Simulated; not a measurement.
# RbHPd (built on the sites of a database entry of LiHPd): a soft mode frozen in, part 2 of 3

Aim: this structure of RbHPd (built on the sites of a database entry of LiHPd) is to be tested for unstable modes, and one is followed downhill.

DFT PBEsol, scalar-relativistic, plane waves, PAW.

So far, highest frequency on the path or at a solved wavevector (cm⁻¹): step 2 (response at finite wavevector) 958. Also lowest frequency on the path (cm⁻¹): step 2 -615.

The structure was built from a prototype and need not be the compound's stable phase.

## (3) The mode frozen in, largest atomic shift 0 Å

The mode followed lies at q = (0, -0.5, 0) with frequency 614.9i cm⁻¹, the softest among the wavevectors solved. At small amplitude the distorted cell has space group no. 51 by a symmetry search on the positions. The undistorted cell that holds it gives the zero of energy on the same k mesh.

System of this step: RbHPd (built on the sites of a database entry of LiHPd). It takes space group P4/mmm (No. 123, tetragonal). Conventional cell: a = 2.969 Å, b = 2.969 Å, c = 5.438 Å, α = 90.00°, β = 90.00°, γ = 90.00°. Nearest to Rb lie 2 H at 2.72 Å and 4 Rb at 2.97 Å. Nearest to H lie 4 Pd at 2.10 Å and 2 Rb at 2.72 Å. Pd has 4 H at 2.10 Å nearest. Farther neighbours are not listed.

File input.yaml:

```yaml
crystal:
  lattice:
    - [-2.9691684273, 0.0, 0.0]
    - [0.0, 0.0, -5.4384714041]
    - [0.0, -5.9383368545, 0.0]
  atoms:
    - { symbol: Rb, position: [0.5, 0.5, 0.25] }
    - { symbol: Rb, position: [0.5, 0.5, 0.75] }
    - { symbol: H, position: [0.5, 0.0, 0.25] }
    - { symbol: H, position: [0.5, 0.0, 0.75] }
    - { symbol: Pd, position: [1.0, 0.0, 0.0] }
    - { symbol: Pd, position: [1.0, 0.0, 0.5] }
kpoints:
  mp_grid: { grid: [12, 8, 6] }
hamiltonian:
  xc: pbesol
scf:
  occupations: { method: methfessel_paxton, width: 0.2 }
output:
  forces: true
  stress: true
  eigenvalues: true
```

Launch:

```
dft run input.yaml --threads 8 --pin off --max-ram 14336MiB --backend cpu --events-out ev --progress --plain --runs-dir out
```

Numbers of over 12 decimals in the logs are rounded to 6 here.

What it wrote:

```text
[...]
Crystal: 6 atoms, lattice volume = 95.891 Å³
Basis set: ecut = 420 eV, 1865 PW (Γ), exchange–correlation on 40×80×80 points (8 copies of the dense FFT grid, shifted against one another)
Bands: 34, of which v1, the nominal top of the filled ones, is band 28 counted from 1 (27 counted from 0)
Symmetry: 16 space group operations
[...]
k-points: 140 of 576
[...]
k-point 0: bands = [... 24 lower, 10.1716, 10.1716, 10.3397, 10.6271, 12.4884, 13.5727, 13.8512, 14.2888, ... 2 higher]
  k-point 1: bands = [... 24 lower, 10.0671, 10.1826, 10.3282, 10.5535, 12.6563, 13.7649, 14.0747, 14.2691, ... 2 higher]
  k-point 2: bands = [... 24 lower, 9.8783, 10.2130, 10.2970, 10.3600, 13.1055, 14.0926, 14.1028, 14.4465, ... 2 higher]
  k-point 139: bands = [... 24 lower, 9.6826, 9.6826, 11.9346, 11.9346, 12.9959, 12.9959, 13.2425, 13.2425, ... 2 higher]
[key lines of the parts left out:]
SCF converged after 7 iterations
Free energy (F): -20277.886074 eV
Fermi energy:    12.340385 eV
P = ⅓ Tr σ = 0.0337 GPa (0.337 kbar)
```

Run time: 4.5 s. Hardware: 8 threads of Intel Xeon Platinum 8259CL at 2.50GHz (Skylake/Cascade Lake), shared host; peak memory 0.71 GiB; 30 s of CPU time.

This step gave:

```
pressure                         : 0.03367 GPa
energy from the undistorted cell : 0 meV/atom
```

The run ends at a pressure of 0.03 GPa.

## (4) The mode frozen in, largest atomic shift 0.45 Å

The atoms are moved along the unstable eigenvector, the largest shift by 0.45 Å, with the cell fixed.

input.yaml, the sections that differ from step 3:

```yaml
crystal:
  lattice:
    - [-2.9691684273, 0.0, 0.0]
    - [0.0, 0.0, -5.4384714041]
    - [0.0, -5.9383368545, 0.0]
  atoms:
    - { symbol: Rb, position: [0.5003347712, 0.5, 0.25] }
    - { symbol: Rb, position: [0.4996652288, 0.5, 0.75] }
    - { symbol: H, position: [0.3484424138, 0.0, 0.25] }
    - { symbol: H, position: [0.6515575862, 0.0, 0.75] }
    - { symbol: Pd, position: [1.0, 0.0, 0.0] }
    - { symbol: Pd, position: [1.0, 0.0, 0.5] }
# kpoints, hamiltonian, scf, output: as in step 3
```

What it wrote:

```text
[...]
Crystal: 6 atoms, lattice volume = 95.891 Å³
Basis set: ecut = 420 eV, 1865 PW (Γ), exchange–correlation on 40×80×80 points (8 copies of the dense FFT grid, shifted against one another)
Bands: 34, of which v1, the nominal top of the filled ones, is band 28 counted from 1 (27 counted from 0)
Symmetry: 8 space group operations
[...]
k-points: 140 of 576
[...]
k-point 0: bands = [... 24 lower, 10.0811, 10.1792, 10.3710, 10.5288, 12.4631, 13.6018, 13.7966, 14.2795, ... 2 higher]
  k-point 1: bands = [... 24 lower, 9.9807, 10.1907, 10.3531, 10.5021, 12.6316, 13.7990, 14.0882, 14.2598, ... 2 higher]
  k-point 2: bands = [... 24 lower, 9.8260, 10.2226, 10.3139, 10.3527, 13.0833, 14.0909, 14.1328, 14.5678, ... 2 higher]
  k-point 139: bands = [... 24 lower, 9.6164, 9.6164, 12.1795, 12.1795, 13.1766, 13.1766, 13.1878, 13.1878, ... 2 higher]
[key lines of the parts left out:]
SCF converged after 8 iterations
Free energy (F): -20278.040864 eV
Fermi energy:    12.215963 eV
P = ⅓ Tr σ = 2.6189 GPa (26.189 kbar)
```

It took 3.4 s on 8 threads; peak memory 0.73 GiB; 23 s of CPU time.

Numbers from this step:

| Item | Value |
| --- | --- |
| pressure | 2.619 GPa |
| energy from the undistorted cell | -25.79 meV/atom |

The energy, extrapolated to zero smearing, is -25.79 meV/atom against the undistorted cell.

The run ends at a pressure of 2.62 GPa, with forces up to 0.11 eV/Å.

## (5) Energy along the mode, all amplitudes (two of the runs are shown above)

An imaginary frequency means negative curvature, so the energy should fall and then rise again as anharmonic terms take over.

Numbers from this step:

```
depth at the lowest point sampled  : 25.79 meV/atom
largest atomic shift at that point : 0.45 Å
```

The energy from the parent by largest atomic shift:

| largest atomic shift (Å) | energy from the parent (meV/atom) |
| --- | --- |
| 0.000 | 0 |
| 0.040 | -0.375 |
| 0.080 | -1.48 |
| 0.140 | -4.34 |
| 0.220 | -9.78 |
| 0.320 | -17.6 |
| 0.450 | -25.8 |
| 0.600 | -23.3 |

Displacement at unit largest shift by atom:

| atom | x (Å) | y (Å) | z (Å) | size |
| --- | --- | --- | --- | --- |
| Rb1 | 0.00 | 0.00 | 0.00 | 0.00 |
| Rb2 | 0.00 | 0.00 | 0.00 | 0.00 |
| H3 | 1.00 | 0.00 | 0.00 | 1.00 |
| H4 | -1.00 | 0.00 | 0.00 | 1.00 |
| Pd5 | 0.00 | 0.00 | 0.00 | 0.00 |
| Pd6 | 0.00 | 0.00 | 0.00 | 0.00 |

The lowest of the steps tried is at 0.45 Å, 25.8 meV/atom below the parent; the bottom of the well need not coincide with a step.

## (6) Relaxation from the frozen mode

Starting from the lowest point found, all atoms and the cell are let go, so that strain and other modes of the same symmetry can join in.

Edit input.yaml of step 4 so:

```diff
@@ -22 +22,6 @@
   eigenvalues: true
+relax:
+  adjacent_minimum: "off"
+  f_tol: 0.002
+  max_steps: 120
+  cell: { stress_tol: 0.03 }
```

What it wrote:

```text
[...]
Crystal: 6 atoms, lattice volume = 95.891 Å³
Basis set: ecut = 420 eV, 1865 PW (Γ), exchange–correlation on 40×80×80 points (8 copies of the dense FFT grid, shifted against one another)
Bands: 34, of which v1, the nominal top of the filled ones, is band 28 counted from 1 (27 counted from 0)
Symmetry: 8 space group operations
[...]
k-points: 140 of 576
[...]
SCF iter   1: F=—  HF=-20278.051545 eV  |F-HF|=—  |Δ(HF+E_count)|=         —  Δρ=8.15e-3  dr2=6.63e-2  ethr=1.77e-3  ⟨swp⟩=6.3  Hψ=20366  notcnv=0
[...]
SCF iter   8: F=-20278.040864 eV  HF=-20278.040864 eV  |F-HF|=8.73e-10  |Δ(HF+E_count)|=   3.54e-9  S|Δr|=    0.00e0  Δρ=1.72e-6  dr2=3.00e-9  ethr=1.79e-10  ⟨swp⟩=7.4  Hψ=19670  notcnv=0
SCF 1 converged in 8 iterations: F = -20278.040864 eV  dr2 = 3.00e-9
[...]
relax step   1: F+E_penalty+E_count = -20278.04086366 eV  Δ(F+E_penalty+E_count) = +0.000e0 eV  max|allowed force component| = 1.124e-1 eV/Å  Δτ_max = 0.0000 Å  P = +2.619 GPa  Ω = 95.891 Å³  (8 SCF iters, dr2 threshold 1.00e-7 eV, accepted)
Crystal: 6 atoms, lattice volume = 101.186 Å³
Basis set: ecut = 420 eV, 1987 PW (Γ), exchange–correlation on 40×80×80 points (8 copies of the dense FFT grid, shifted against one another)
[...]
SCF iter   7: F=-20278.254420 eV  HF=-20278.254420 eV  |F-HF|=3.28e-8  |Δ(HF+E_count)|=   1.29e-6  S|Δr|=    0.00e0  Δρ=1.92e-5  dr2=3.22e-7  ethr=1.07e-9  ⟨swp⟩=8.0  Hψ=24149  notcnv=0
SCF 2 converged in 7 iterations: F = -20278.254420 eV  dr2 = 3.22e-7
relax step   2: F+E_penalty+E_count = -20278.25441985 eV  Δ(F+E_penalty+E_count) = -2.136e-1 eV  max|allowed force component| = 3.630e-1 eV/Å  Δτ_max = 0.0958 Å  P = +0.239 GPa  Ω = 101.186 Å³  energy of the carried Pulay correction = -1.610e-3 eV  (7 SCF iters, dr2 threshold 6.00e-7 eV, accepted)
Crystal: 6 atoms, lattice volume = 104.373 Å³
Basis set: ecut = 420 eV, 2047 PW (Γ), exchange–correlation on 40×80×80 points (8 copies of the dense FFT grid, shifted against one another)
[...]
SCF iter   8: F=-20278.491025 eV  HF=-20278.491025 eV  |F-HF|=1.67e-9  |Δ(HF+E_count)|=   7.86e-8  S|Δr|=    0.00e0  Δρ=4.27e-6  dr2=2.42e-8  ethr=1.07e-9  ⟨swp⟩=7.0  Hψ=19995  notcnv=0
SCF 3 converged in 8 iterations: F = -20278.491025 eV  dr2 = 2.42e-8
relax step   3: F+E_penalty+E_count = -20278.49102480 eV  Δ(F+E_penalty+E_count) = -2.366e-1 eV  max|allowed force component| = 3.102e-1 eV/Å  Δτ_max = 0.1623 Å  P = +0.523 GPa  Ω = 104.373 Å³  energy of the carried Pulay correction = -2.538e-3 eV  (8 SCF iters, dr2 threshold 6.00e-7 eV, accepted)
[... from here on, the SCF cycles and remarks between the steps are left out ...]
relax step   4: F+E_penalty+E_count = -20278.64034733 eV  Δ(F+E_penalty+E_count) = -1.493e-1 eV  max|allowed force component| = 3.936e-2 eV/Å  Δτ_max = 0.1397 Å  P = +0.579 GPa  Ω = 108.078 Å³  energy of the carried Pulay correction = -3.580e-3 eV  (8 SCF iters, dr2 threshold 6.00e-7 eV, accepted)
relax step   5: F+E_penalty+E_count = -20278.70727517 eV  Δ(F+E_penalty+E_count) = -6.693e-2 eV  max|allowed force component| = 5.411e-2 eV/Å  Δτ_max = 0.0575 Å  P = +0.127 GPa  Ω = 109.996 Å³  energy of the carried Pulay correction = -4.105e-3 eV  (7 SCF iters, dr2 threshold 6.00e-7 eV, accepted)
relax step   6: F+E_penalty+E_count = -20278.71072159 eV  Δ(F+E_penalty+E_count) = -3.446e-3 eV  max|allowed force component| = 9.810e-3 eV/Å  Δτ_max = 0.0372 Å  P = -0.172 GPa  Ω = 111.180 Å³  energy of the carried Pulay correction = -4.425e-3 eV  (6 SCF iters, dr2 threshold 6.00e-7 eV, accepted)
relax step   7: F+E_penalty+E_count = -20278.71270236 eV  Δ(F+E_penalty+E_count) = -1.981e-3 eV  max|allowed force component| = 7.661e-3 eV/Å  Δτ_max = 0.0146 Å  P = +0.005 GPa  Ω = 110.775 Å³  energy of the carried Pulay correction = -4.316e-3 eV  (5 SCF iters, dr2 threshold 6.00e-7 eV, accepted)
relax step   8: F+E_penalty+E_count = -20278.71292389 eV  Δ(F+E_penalty+E_count) = -2.215e-4 eV  max|allowed force component| = 9.806e-4 eV/Å  Δτ_max = 0.0112 Å  P = +0.059 GPa  Ω = 110.788 Å³  energy of the carried Pulay correction = -4.319e-3 eV  (7 SCF iters, dr2 threshold 3.67e-9 eV, accepted)
relax step   9: F+E_penalty+E_count = -20278.71281926 eV  Δ(F+E_penalty+E_count) = +1.046e-4 eV  max|allowed force component| = 4.309e-3 eV/Å  Δτ_max = 0.0060 Å  P = -0.076 GPa  Ω = 111.157 Å³  energy of the carried Pulay correction = -4.418e-3 eV  (7 SCF iters, dr2 threshold 1.40e-8 eV, rejected (line search))
relax step  10: F+E_penalty+E_count = -20278.71292486 eV  Δ(F+E_penalty+E_count) = -9.703e-7 eV  max|allowed force component| = 2.908e-4 eV/Å  Δτ_max = 0.0036 Å  P = +0.007 GPa  Ω = 110.947 Å³  energy of the carried Pulay correction = -4.362e-3 eV  (9 SCF iters, accepted)
relax step  11: F+E_penalty+E_count = -20278.80460213 eV  Δ(F+E_penalty+E_count) = -9.168e-2 eV  max|allowed force component| = 3.288e-3 eV/Å  Δτ_max = 0.0000 Å  P = +1.264 GPa  Ω = 110.947 Å³  stress off target by 3.03e0 GPa  SCF on the basis re-selected at this cell (its energy is not comparable with the rows above)  (9 SCF iters)
relax step  12: F+E_penalty+E_count = -20278.84455987 eV  Δ(F+E_penalty+E_count) = -3.996e-2 eV  max|allowed force component| = 2.298e-2 eV/Å  Δτ_max = 0.0072 Å  P = +0.877 GPa  Ω = 112.848 Å³  energy of the carried Pulay correction = -5.964e-4 eV  (6 SCF iters, dr2 threshold 6.00e-7 eV, accepted)
relax step  13: F+E_penalty+E_count = -20278.89669763 eV  Δ(F+E_penalty+E_count) = -5.214e-2 eV  max|allowed force component| = 1.242e-2 eV/Å  Δτ_max = 0.0139 Å  P = +0.641 GPa  Ω = 115.029 Å³  energy of the carried Pulay correction = -1.389e-3 eV  (6 SCF iters, dr2 threshold 6.00e-7 eV, accepted)
relax step  14: F+E_penalty+E_count = -20278.95908609 eV  Δ(F+E_penalty+E_count) = -6.239e-2 eV  max|allowed force component| = 7.074e-3 eV/Å  Δτ_max = 0.0124 Å  P = +0.531 GPa  Ω = 116.859 Å³  energy of the carried Pulay correction = -2.159e-3 eV  (6 SCF iters, dr2 threshold 6.00e-7 eV, accepted)
relax step  15: F+E_penalty+E_count = -20279.00438884 eV  Δ(F+E_penalty+E_count) = -4.530e-2 eV  max|allowed force component| = 9.981e-3 eV/Å  Δτ_max = 0.0614 Å  P = +0.295 GPa  Ω = 118.367 Å³  energy of the carried Pulay correction = -2.859e-3 eV  (6 SCF iters, dr2 threshold 6.00e-7 eV, accepted)
relax step  16: F+E_penalty+E_count = -20279.02854927 eV  Δ(F+E_penalty+E_count) = -2.416e-2 eV  max|allowed force component| = 2.808e-2 eV/Å  Δτ_max = 0.0084 Å  P = +0.020 GPa  Ω = 119.261 Å³  energy of the carried Pulay correction = -3.320e-3 eV  (6 SCF iters, dr2 threshold 6.00e-7 eV, accepted)
relax step  17: F+E_penalty+E_count = -20279.02994632 eV  Δ(F+E_penalty+E_count) = -1.397e-3 eV  max|allowed force component| = 1.410e-2 eV/Å  Δτ_max = 0.0431 Å  P = -0.078 GPa  Ω = 119.633 Å³  energy of the carried Pulay correction = -3.514e-3 eV  (6 SCF iters, dr2 threshold 8.87e-8 eV, accepted)
relax step  18: F+E_penalty+E_count = -20279.03007293 eV  Δ(F+E_penalty+E_count) = -1.266e-4 eV  max|allowed force component| = 3.846e-2 eV/Å  Δτ_max = 0.0062 Å  P = +0.142 GPa  Ω = 119.303 Å³  energy of the carried Pulay correction = -3.340e-3 eV  (5 SCF iters, dr2 threshold 6.48e-8 eV, rejected (line search))
relax step  19: F+E_penalty+E_count = -20279.03027414 eV  Δ(F+E_penalty+E_count) = -3.278e-4 eV  max|allowed force component| = 2.586e-3 eV/Å  Δτ_max = 0.0052 Å  P = -0.041 GPa  Ω = 119.560 Å³  energy of the carried Pulay correction = -3.475e-3 eV  (8 SCF iters, accepted)
relax step  20: F+E_penalty+E_count = -20279.03047949 eV  Δ(F+E_penalty+E_count) = -2.053e-4 eV  max|allowed force component| = 1.540e-3 eV/Å  Δτ_max = 0.0024 Å  P = +0.035 GPa  Ω = 119.291 Å³  energy of the carried Pulay correction = -3.334e-3 eV  (5 SCF iters, dr2 threshold 2.41e-8 eV, accepted)
relax step  21: F+E_penalty+E_count = -20279.03041771 eV  Δ(F+E_penalty+E_count) = +6.178e-5 eV  max|allowed force component| = 7.718e-4 eV/Å  Δτ_max = 0.0011 Å  P = -0.005 GPa  Ω = 119.444 Å³  energy of the carried Pulay correction = -3.413e-3 eV  (5 SCF iters, dr2 threshold 4.24e-9 eV, accepted)
relax step  22: F+E_penalty+E_count = -20279.07007681 eV  Δ(F+E_penalty+E_count) = -3.966e-2 eV  max|allowed force component| = 3.701e-3 eV/Å  Δτ_max = 0.0000 Å  P = +0.498 GPa  Ω = 119.444 Å³  stress off target by 1.40e0 GPa  SCF on the basis re-selected at this cell (its energy is not comparable with the rows above)  (7 SCF iters)
relax step  23: F+E_penalty+E_count = -20279.10162925 eV  Δ(F+E_penalty+E_count) = -3.155e-2 eV  max|allowed force component| = 1.241e-2 eV/Å  Δτ_max = 0.0188 Å  P = +0.322 GPa  Ω = 121.054 Å³  energy of the carried Pulay correction = -4.177e-4 eV  (6 SCF iters, dr2 threshold 6.00e-7 eV, accepted)
relax step  24: F+E_penalty+E_count = -20279.12761710 eV  Δ(F+E_penalty+E_count) = -2.599e-2 eV  max|allowed force component| = 1.181e-2 eV/Å  Δτ_max = 0.0313 Å  P = +0.224 GPa  Ω = 122.487 Å³  energy of the carried Pulay correction = -8.195e-4 eV  (6 SCF iters, dr2 threshold 6.00e-7 eV, accepted)
relax step  25: F+E_penalty+E_count = -20279.14538659 eV  Δ(F+E_penalty+E_count) = -1.777e-2 eV  max|allowed force component| = 3.955e-2 eV/Å  Δτ_max = 0.0397 Å  P = +0.319 GPa  Ω = 124.193 Å³  energy of the carried Pulay correction = -1.347e-3 eV  (6 SCF iters, dr2 threshold 6.00e-7 eV, accepted)
relax step  26: F+E_penalty+E_count = -20279.15157110 eV  Δ(F+E_penalty+E_count) = -6.185e-3 eV  max|allowed force component| = 4.870e-2 eV/Å  Δτ_max = 0.0416 Å  P = +0.041 GPa  Ω = 126.043 Å³  energy of the carried Pulay correction = -2.012e-3 eV  (6 SCF iters, dr2 threshold 6.00e-7 eV, accepted)
relax step  27: F+E_penalty+E_count = -20279.15225802 eV  Δ(F+E_penalty+E_count) = -6.869e-4 eV  max|allowed force component| = 6.190e-3 eV/Å  Δτ_max = 0.0087 Å  P = -0.010 GPa  Ω = 126.687 Å³  energy of the carried Pulay correction = -2.279e-3 eV  (5 SCF iters, dr2 threshold 1.48e-7 eV, accepted)
relax step  28: F+E_penalty+E_count = -20279.15221685 eV  Δ(F+E_penalty+E_count) = +4.117e-5 eV  max|allowed force component| = 3.643e-3 eV/Å  Δτ_max = 0.0037 Å  P = +0.002 GPa  Ω = 126.851 Å³  energy of the carried Pulay correction = -2.348e-3 eV  (6 SCF iters, dr2 threshold 2.39e-9 eV, accepted)
relax step  29: F+E_penalty+E_count = -20279.15224054 eV  Δ(F+E_penalty+E_count) = -2.368e-5 eV  max|allowed force component| = 9.271e-5 eV/Å  Δτ_max = 0.0009 Å  P = -0.000 GPa  Ω = 126.823 Å³  energy of the carried Pulay correction = -2.336e-3 eV  (6 SCF iters, dr2 threshold 8.30e-10 eV, accepted)
relax step  30: F+E_penalty+E_count = -20279.16387414 eV  Δ(F+E_penalty+E_count) = -1.163e-2 eV  max|allowed force component| = 8.577e-4 eV/Å  Δτ_max = 0.0000 Å  P = +0.139 GPa  Ω = 126.823 Å³  stress off target by 4.13e-1 GPa  SCF on the basis re-selected at this cell (its energy is not comparable with the rows above)  (8 SCF iters)
relax step  31: F+E_penalty+E_count = -20279.16782404 eV  Δ(F+E_penalty+E_count) = -3.950e-3 eV  max|allowed force component| = 2.123e-3 eV/Å  Δτ_max = 0.0127 Å  P = +0.105 GPa  Ω = 127.958 Å³  energy of the carried Pulay correction = -2.781e-4 eV  (6 SCF iters, dr2 threshold 4.26e-7 eV, accepted)
relax step  32: F+E_penalty+E_count = -20279.17183565 eV  Δ(F+E_penalty+E_count) = -4.012e-3 eV  max|allowed force component| = 6.301e-3 eV/Å  Δτ_max = 0.0296 Å  P = +0.078 GPa  Ω = 130.434 Å³  energy of the carried Pulay correction = -9.645e-4 eV  (7 SCF iters, dr2 threshold 2.18e-7 eV, accepted)
relax step  33: F+E_penalty+E_count = -20279.17200145 eV  Δ(F+E_penalty+E_count) = -1.658e-4 eV  max|allowed force component| = 9.772e-4 eV/Å  Δτ_max = 0.0101 Å  P = +0.011 GPa  Ω = 131.877 Å³  energy of the carried Pulay correction = -1.425e-3 eV  (7 SCF iters, dr2 threshold 3.84e-8 eV, accepted)
relax step  34: F+E_penalty+E_count = -20279.17194876 eV  Δ(F+E_penalty+E_count) = +5.269e-5 eV  max|allowed force component| = 2.745e-5 eV/Å  Δτ_max = 0.0016 Å  P = +0.003 GPa  Ω = 132.066 Å³  energy of the carried Pulay correction = -1.488e-3 eV  (8 SCF iters, accepted)
[...]
SCF iter   7: F=-20279.173676 eV  HF=-20279.173676 eV  |F-HF|=3.64e-12  |Δ(HF+E_count)|=  3.27e-11  S|Δr|=    0.00e0  Δρ=7.62e-8  dr2=1.65e-11  ethr=1.00e-12  ⟨swp⟩=6.3  Hψ=21621  notcnv=0
SCF 35 converged in 7 iterations: F = -20279.173676 eV  dr2 = 1.65e-11
relax step  35: F+E_penalty+E_count = -20279.17367590 eV  Δ(F+E_penalty+E_count) = -1.727e-3 eV  max|allowed force component| = 1.958e-4 eV/Å  Δτ_max = 0.0000 Å  P = -0.000 GPa  Ω = 132.066 Å³  stress off target by 1.97e-2 GPa  SCF on the basis re-selected at this cell (its energy is not comparable with the rows above)  (7 SCF iters)
[...]
SCF converged after 7 iterations
[...]
Free energy (F): -20279.173676 eV
[...]
Internal energy: -20279.173975 eV  (E = F + TS)
E sigma→0 (E₀):  -20279.173751 eV
Entropy (-TS):   0.000299 eV (0.050 meV/atom)
Fermi energy:    7.005665 eV
[...]
--- Forces (eV/Å), atoms counted from 1 ---
  atom   1  Rb     0.00015420     0.00000000     0.00000000
  atom   2  Rb    -0.00015420     0.00000000    -0.00000000
  atom   3  H      0.00019585     0.00000000    -0.00000000
  atom   4  H     -0.00019585    -0.00000000     0.00000000
  atom   5  Pd     0.00000000     0.00000000     0.00000000
  atom   6  Pd     0.00000000     0.00000000     0.00000000
  max |Σ_I F_I| component: 2.71e-20 eV/Å
--- Stress (GPa, compression-positive) ---
        0.019730      -0.000000      -0.000000
       -0.000000      -0.013930      -0.000000
       -0.000000      -0.000000      -0.006613
  P = ⅓ Tr σ = -0.0003 GPa (-0.003 kbar)
--- Band table (eV; the first three rows and the last of 140) ---
  k-point 0: bands = [... 24 lower, 5.7584, 6.2129, 6.2570, 6.4921, 9.8245, 10.7737, 11.0747, 11.2114, ... 2 higher]
  k-point 1: bands = [... 24 lower, 5.7366, 6.1041, 6.3078, 6.3343, 9.4038, 11.2094, 11.2753, 11.5980, ... 2 higher]
  k-point 2: bands = [... 24 lower, 5.6744, 5.7977, 5.9605, 6.0605, 9.4738, 11.0793, 11.6115, 11.6506, ... 2 higher]
  k-point 139: bands = [... 24 lower, 5.8066, 5.8066, 6.2000, 6.2000, 9.5469, 9.5469, 9.5953, 9.5953, ... 2 higher]
--- Relaxed structure (31 steps of the walk, 29 accepted, 4 SCFs on fresh bases) ---
  F+E_penalty+E_count = -20279.17367590 eV   max|allowed force component| = 1.958e-4 eV/Å   (the final SCF, on the basis selected at the relaxed cell)
  cell:  # Å, volume = 132.0658 Å³
    - [-5.101304, 0, 0]
    - [0, 6.232383774898199e-17, -4.600078]
    - [0, -5.627870, 6.805219980372501e-17]
  atoms:
    - { symbol: Rb, position: [0.673047, 0.5, 0.250000] }
    - { symbol: Rb, position: [0.326953, 0.5, 0.750000] }
    - { symbol: H, position: [0.198470, 0, 0.250000] }
    - { symbol: H, position: [0.801530, 0.0, 0.750000] }
    - { symbol: Pd, position: [1.0, 0, 0] }
    - { symbol: Pd, position: [1.0, 0.0, 0.500000] }
```

Elapsed: 2.3 min, on 8 threads; peak memory 0.96 GiB; 17 min of CPU time.

(Continued in part 3 of 3.)

[Logs are printed without paths, hosts, clocks, repeated set-up lines and the standing remarks that a program may print on its own settings, such as how far it seeks lower states.]

[Hosts, paths, dates, database ids (printed as entryN), source tags and the programs' standing remarks are cut or masked in the printed files.]
